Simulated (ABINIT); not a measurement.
# A self-consistent single point of a (001) slab of LiCl (cut from a parent of space group no. 225; 4 atoms in the cell) with ABINIT

Computed with PBEsol, norm-conserving pseudopotentials (PseudoDojo nc-sr-04 PBEsol standard) (plane waves; ABINIT).

The input file:

```
# LiCl, PseudoDojo nc-sr-04 PBEsol standard
pp_dirpath "./"
pseudos "Cl.upf, Li.upf"
acell 6.8888680859 9.7423306765 31.3272995481
rprim
         1.0000000000   -0.0000000000    0.0000000000
        -0.7071067812    0.7071067812    0.0000000000
         0.0000000000    0.0000000000    1.0000000000
natom 4
ntypat 2
znucl 17 3
typat 1 1 2 2
xcart
        -3.4444340430    3.4444340430   18.0992220047
         0.0000000000    0.0000000000   13.2280775434
         0.0000000000    0.0000000000   18.0992220047
        -3.4444340430    3.4444340430   13.2280775434
ecut 37
occopt 3
tsmear 0.05 eV
nband 15
kptopt 1
ngkpt 4 4 1
nshiftk 1
shiftk 0 0 0
nstep 50
toldfe 1.0e-09
diemac 20
prtwf 0
prtden 0
enunit 2
```

Output, abridged:

```
 Symmetries : space group P4/n m m (#129); Bravais tP (primitive tetrag.)

 -outvars: echo values of preprocessed input variables --------
            acell      6.8888680859E+00  9.7423306765E+00  3.1327299548E+01 Bohr
           diemac      2.00000000E+01
             ecut      3.70000000E+01 Hartree
           enunit           2
              ixc     -116133
         kptrlatt        4    0    0      0    4    0      0    0    1
          kptrlen      2.75554723E+01
            natom           4
            nband          15
            ngfft          54      54     180
             nkpt           6
            nstep          50
             nsym          16
           ntypat           2
           occopt           3
            rprim      1.0000000000E+00 -0.0000000000E+00  0.0000000000E+00
                      -7.0710678120E-01  7.0710678120E-01  0.0000000000E+00
                       0.0000000000E+00  0.0000000000E+00  1.0000000000E+00
          spgroup         129
           toldfe      1.00000000E-09 Hartree
           tsmear      1.83746627E-03 Hartree
            typat      1  1  2  2
             xred      0.0000000000E+00  5.0000000000E-01  5.7774600000E-01
                       0.0000000000E+00 -1.6669686465E-12  4.2225400000E-01
                       0.0000000000E+00 -1.6669686465E-12  5.7774600000E-01
                       0.0000000000E+00  5.0000000000E-01  4.2225400000E-01
            znucl       17.00000    3.00000

== DATASET  1 ==================================================================

 Real(R)+Recip(G) space primitive vectors, cartesian coordinates (Bohr,Bohr^-1):
 R(1)=  6.8888681  0.0000000  0.0000000  G(1)=  0.1451617  0.1451617  0.0000000
 R(2)= -6.8888681  6.8888681  0.0000000  G(2)=  0.0000000  0.1451617  0.0000000
 R(3)=  0.0000000  0.0000000 31.3272995  G(3)=  0.0000000  0.0000000  0.0319210
 Unit cell volume ucvol=  1.4866841E+03 bohr^3
 Angles (23,13,12)=  9.00000000E+01  9.00000000E+01  1.35000000E+02 degrees

 getcut: wavevector=  0.0000  0.0000  0.0000  ngfft=  54  54 180
         ecut(hartree)=     37.000   => boxcut(ratio)=   2.02564

12 -116133 2 -1 1028                          pspcod,pspxc,lmax,lloc,mmax
     nproj     2     2     2

12 -116133 1 -1 1944                          pspcod,pspxc,lmax,lloc,mmax
     nproj     2     2     0

   4.62552034E+02                                ecore*ucvol(ha*bohr**3)

_setup2: Arith. and geom. avg. npw (full set) are   15982.063   15982.029

--- !BeginCycle
solver: {iscf: 7, nstep: 50, nline: 4, wfoptalg: 0, }
tolerances: {toldfe: 1.00E-09, }
...

     iter   Etot(hartree)      deltaE(h)  residm     vres2
 ETOT  1  -47.198255443057    -4.720E+01 2.259E-01 2.988E+03
 ETOT  2  -47.277967459004    -7.971E-02 8.516E-03 9.082E+02
 ETOT  3  -47.280095990491    -2.129E-03 7.937E-04 7.503E+02
 ETOT  4  -47.280802859565    -7.069E-04 1.339E-03 4.720E+02
 ETOT  5  -47.281080019701    -2.772E-04 1.519E-04 3.270E+02
 ETOT  6  -47.281276612709    -1.966E-04 3.867E-04 1.634E+02
   [... 16 lines left out ...]
 ETOT 23  -47.281361440687    -4.483E-10 1.209E-10 4.174E-03
 ETOT 24  -47.281361441990    -1.303E-09 5.327E-09 9.857E-04
 ETOT 25  -47.281361443006    -1.016E-09 2.371E-09 6.709E-05
 ETOT 26  -47.281361443168    -1.619E-10 1.338E-09 1.129E-05
 ETOT 27  -47.281361443181    -1.250E-11 4.427E-11 1.950E-06

 At SCF step   27, etot is converged :
  for the second time, diff in etot=  1.250E-11 < toldfe=  1.000E-09

 Cartesian components of stress tensor (hartree/bohr^3)
  sigma(1 1)=  4.44147793E-05  sigma(3 2)=  0.00000000E+00
  sigma(2 2)=  4.44147792E-05  sigma(3 1)=  0.00000000E+00
  sigma(3 3)=  1.41791845E-05  sigma(2 1)=  5.37415109E-15

 ----iterations are completed or convergence reached----

 reduced coordinates (array xred) for    4 atoms
       0.000000000000      0.499999999998      0.577745999999
       0.000000000000     -0.000000000002      0.422254000001
       0.000000000000     -0.000000000002      0.577745999999
       0.000000000000      0.499999999998      0.422254000001
 cartesian forces (eV/Angstrom) at end:
    1      0.00000000000000     0.00000000000000     0.15103131342746
    2     -0.00000000000000     0.00000000000000    -0.15103131342746
    3     -0.00000000000000    -0.00000000000000    -0.37147202141621
    4      0.00000000000000    -0.00000000000000     0.37147202141621
 frms,max,avg= 1.6370803E-01 3.7147202E-01   0.000E+00  0.000E+00  0.000E+00 e/A
 length scales=  6.888868085900  9.742330676500 31.327299548100 bohr
              =  3.645431984041  5.155419352551 16.577692927526 angstroms
 Fermi (or HOMO) energy (hartree) =  -0.05796   Average Vxc (hartree)=  -0.12440
 Eigenvalues (hartree) for nkpt=   6  k points:
 kpt#   1, nband= 15, wtk=  0.06250, kpt=  0.0000  0.0000  0.0000 (reduced coord)
  -1.74968   -1.74962   -0.64095   -0.62587   -0.23417   -0.19041   -0.19041   -0.18099
  -0.17004   -0.17004    0.03272    0.05322    0.08522    0.12115    0.14223
      occupation numbers for kpt#   1
   2.00000    2.00000    2.00000    2.00000    2.00000    2.00000    2.00000    2.00000
   2.00000    2.00000    0.00000    0.00000    0.00000    0.00000    0.00000
 prteigrs : prtvol=0 or 1, do not print more k-points.

 Fermi (or HOMO) energy (eV) =  -1.57707   Average Vxc (eV)=  -3.38521
 Eigenvalues (   eV  ) for nkpt=   6  k points:
 kpt#   1, nband= 15, wtk=  0.06250, kpt=  0.0000  0.0000  0.0000 (reduced coord)
 -47.61121  -47.60948  -17.44107  -17.03067   -6.37214   -5.18134   -5.18134   -4.92493
  -4.62714   -4.62714    0.89036    1.44815    2.31884    3.29670    3.87014
 prteigrs : prtvol=0 or 1, do not print more k-points.

--- !EnergyTerms
comment             : Components of total free energy in Hartree
kinetic             :  2.14519793236697E+01
hartree             :  7.66722059494406E+01
xc                  : -1.21888731940237E+01
Ewald energy        :  4.10750806372740E+01
psp_core            :  3.11130006303426E-01
local_psp           : -1.70090993261658E+02
non_local_psp       : -4.51189090418653E+00
internal            : -4.72813614431807E+01
'-kT*entropy'       :  1.56799115441595E-15
total_energy        : -4.72813614431807E+01
total_energy_eV     : -1.28659127565379E+03
band_energy         : -1.19470304758041E+01
...

-Cartesian components of stress tensor (GPa)         [Pressure= -1.0102E+00 GPa]
- sigma(1 1)=  1.30672770E+00  sigma(3 2)=  0.00000000E+00
- sigma(2 2)=  1.30672770E+00  sigma(3 1)=  0.00000000E+00
- sigma(3 3)=  4.17165939E-01  sigma(2 1)=  1.58112957E-10

 Calculation completed.
```

The run converged in 27 iterations.

The starting cell has typed, rounded lattice constants, without a prior relaxation at this level. The slab is cut from that crystal, and its faces are unrelaxed. Its lattice was rescaled by up to half a per cent. Spin polarisation is off, though cut faces can carry moments; a gap of a slab can lie between surface states.

Cost on one core of a shared machine: roughly 2 min.
